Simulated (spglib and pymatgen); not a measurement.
Simulated powder pattern, Cu Kα1, λ = 1.54056 Å (kinematic, ideal powder, no thermal factors, no anomalous dispersion; the 14 strongest lines at most, above 1 %, up to 2θ = 90°):

| 2θ (°) | I/Imax (%) |
|---|---|
| 25.43 | 80 |
| 30.34 | 16 |
| 32.87 | 7.7 |
| 42.01 | 100 |
| 44.82 | 57 |
| 52.24 | 12 |
| 56.69 | 11 |
| 63.11 | 31 |
| 68.92 | 5.3 |
| 71.24 | 9.8 |
| 74.77 | 8.7 |
| 80.70 | 31 |
| 82.66 | 9.8 |
| 86.05 | 18 |

Task: Which structure gives this pattern?
A. LiGaIr, P6₃/mmc (No. 194), a = b = 4.0406 Å, c = 5.4453 Å, α = β = 90.00°, γ = 120.00°
B. Tb3Ga8Ir3, Immm (No. 71), a = 4.2290 Å, b = 9.9208 Å, c = 12.3485 Å, α = β = γ = 90.00°
C. LiIrF6, R-3, hexagonal axes (No. 148), a = b = 4.9474 Å, c = 13.5443 Å, α = β = 90.00°, γ = 120.00°
D. Li2GaCu3, R-3m, hexagonal axes (No. 166), a = b = 4.9276 Å, c = 11.8466 Å, α = β = 90.00°, γ = 120.00°

Result: A, LiGaIr, P6₃/mmc (No. 194), a = b = 4.0406 Å, c = 5.4453 Å, α = β = 90.00°, γ = 120.00°

Other candidates: Tb3Ga8Ir3, DFT-relaxed, Materials Project mp-1103954; Li2GaCu3, DFT-relaxed, Materials Project mp-1222673; LiIrF6, DFT-relaxed, Materials Project mp-11172.

Coordinates from mp-1207274 of the Materials Project (computed, not measured). Analysis: spglib and pymatgen, 0.01 Å.
